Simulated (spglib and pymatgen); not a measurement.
Space group Pnma (No. 62); a = 12.274 Å, b = 4.028 Å, c = 14.477 Å, α = 90.00°, β = 90.00°, γ = 90.00°

```csv
atom,site,symmetry,x,y,z
Ba,4c,.m.,0.2430,0.7500,0.3386
Ho,4c,.m.,0.0675,0.7500,0.1087
Ho,4c,.m.,0.4220,0.2500,0.1019
S,4c,.m.,0.2079,0.2500,0.1612
S,4c,.m.,0.1231,0.2500,0.4775
S,4c,.m.,0.0217,0.2500,0.7170
S,4c,.m.,0.4199,0.2500,0.4234
```

Primitive lattice vectors (Å):
```
12.2744   0.0000   0.0000
 0.0000   4.0278   0.0000
 0.0000   0.0000  14.4767
```

Q: Compute the reciprocal basis b1, b2, b3 (a_i·b_j = 2π δ_ij).

A: rows in 1/Å:
```
0.5119  0.0000  0.0000
0.0000  1.5599  0.0000
0.0000  0.0000  0.4340
```

Zone volume 0.3466 Å⁻³.

Q: How many irreducible k-points remain of a Γ-centred 4×11×3 mesh, with time reversal?

A: 36 of 132.

The structure is the DFT-relaxed one (GGA, GGA+U or r2SCAN) of Materials Project entry mp-1193583. Worked out with spglib and pymatgen to 0.01 Å.
